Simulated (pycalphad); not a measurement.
Computed with pycalphad from the COST 507 light-alloy database (1999), at 1 atm. The database dates from 1999; later assessments differ in places, in temperatures and in the compounds included. Amounts are mole fractions of atoms.

Question: Give the equilibrium state of Al-17.62Sn-2.954Zn (wt.%) at 387 °C.

Answer: 
```
T = 660.00 K, P = 101325 Pa, N = 1 mol of atoms
G = -24107 J/mol, H = 10382 J/mol, S = 52.26 J/(mol K)  (SER reference)
chemical potentials (J/mol): Al -22937, Sn -41311, Zn -43794
phase             fraction      x(Al)      x(Sn)      x(Zn)
FCC_A1              0.9453     0.9867    0.00043     0.0129
LIQUID              0.0547     0.1023     0.8566     0.0411
```

Question: Give the equilibrium state of Al-17.62Sn-2.954Zn (wt.%) at 187 °C.

Answer: 
```
T = 460.00 K, P = 101325 Pa, N = 1 mol of atoms
G = -14660 J/mol, H = 4351 J/mol, S = 41.33 J/(mol K)  (SER reference)
chemical potentials (J/mol): Al -14016, Sn -24620, Zn -23885
phase             fraction      x(Al)      x(Sn)      x(Zn)
FCC_A1              0.9523     0.9850   1.37e-05     0.0150
BCT_A5              0.0477     0.0058     0.9921     0.0021
```

FCC_A1 is fcc; BCT_A5 is bct (Sn).
